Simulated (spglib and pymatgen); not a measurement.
# NaCrO$_{2}$ in R-3m

Space group R-3m, hexagonal axes (No. 166); a = b = 2.9908 Å, c = 15.7623 Å, α = β = 90.00°, γ = 120.00°

```json
[
 {"atom": "Na", "site": "3b", "symmetry": "-3m", "x": "0.0000", "y": "0.0000", "z": "0.5000"},
 {"atom": "Cr", "site": "3a", "symmetry": "-3m", "x": "0.0000", "y": "0.0000", "z": "0.0000"},
 {"atom": "O", "site": "6c", "symmetry": "3m", "x": "0.0000", "y": "0.0000", "z": "0.2672"}
]
```

### Question
Generate every atomic position in the conventional cell.

### Answer
12 atoms, in fractional coordinates:

| atom | x | y | z |
|---|---|---|---|
| Na | 0.0000 | 0.0000 | 0.5000 |
| Na | 0.3333 | 0.6667 | 0.1667 |
| Na | 0.6667 | 0.3333 | 0.8333 |
| Cr | 0.0000 | 0.0000 | 0.0000 |
| Cr | 0.3333 | 0.6667 | 0.6667 |
| Cr | 0.6667 | 0.3333 | 0.3333 |
| O | 0.0000 | 0.0000 | 0.2672 |
| O | 0.0000 | 0.0000 | 0.7328 |
| O | 0.3333 | 0.6667 | 0.3995 |
| O | 0.3333 | 0.6667 | 0.9339 |
| O | 0.6667 | 0.3333 | 0.0661 |
| O | 0.6667 | 0.3333 | 0.6005 |

Structure: Materials Project mp-578604, relaxed with DFT. Worked out with spglib and pymatgen to 0.01 Å.
